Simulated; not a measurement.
Species: Au$_{3}$, net charge 0, doublet state. The spin state was set by rule; other spins were not relaxed. 
Coordinates optimised at B3LYP-D3(BJ)/def2-TZVP:
SMILES: [Au]1[Au][Au]1
```xyz
3

Au     0.1339     0.0047    -1.6826
Au     1.2466     0.0010     0.7114
Au    -1.3805    -0.0058     0.9712
```
Charge 0, spin multiplicity 2.

Property: atomisation energy (electronic, to ground-state atoms), in kcal/mol. Valence correlation only, unless marked. Open shells are spin-unrestricted. Spin-orbit coupling is left out. The frozen core is the preceding noble-gas configuration, with the filled d and f shells of earlier blocks. In def2 rows, elements after Kr have scalar-relativistic effective core potentials. The coupled-cluster limit lacks core correlation, which all-electron functionals hold. CBS(X,Y): correlation extrapolated as X^-3; Hartree-Fock from the larger set. [CCSD(T)-MP2]/basis is that difference in the basis named.

```csv
level,program,atomisation energy (kcal/mol)
HF/def2-TZVPP,unnamed code,20.3
HF/def2-TZVPPD,unnamed code,22.4
HF/def2-QZVPP,unnamed code,22.9
HF/def2-QZVPPD,unnamed code,22.9
PBE/def2-TZVPD,unnamed code,78.5
PBE-D4/def2-TZVPD,unnamed code + dftd4,81.7
BLYP/def2-TZVPD,unnamed code,68.6
PBE0/def2-TZVP,unnamed code,66.7
HSE06/def2-TZVPD,unnamed code,69.1
CAM-B3LYP-D3(BJ)/def2-TZVPD,unnamed code + dftd3,65.8
MP2/def2-SVP,unnamed code,65.3
RI-MP2/def2-QZVPPD,unnamed code,82.3
SCS-MP2/def2-SVP,unnamed code,58.2
"RI-MP2/CBS(def2-TZVPP,def2-QZVPP)+[CCSD(T)-MP2]/def2-SVP",unnamed code,79.2
"RI-MP2/CBS(def2-TZVPPD,def2-QZVPPD)+[CCSD(T)-MP2]/def2-SVPD",unnamed code,77.7
```
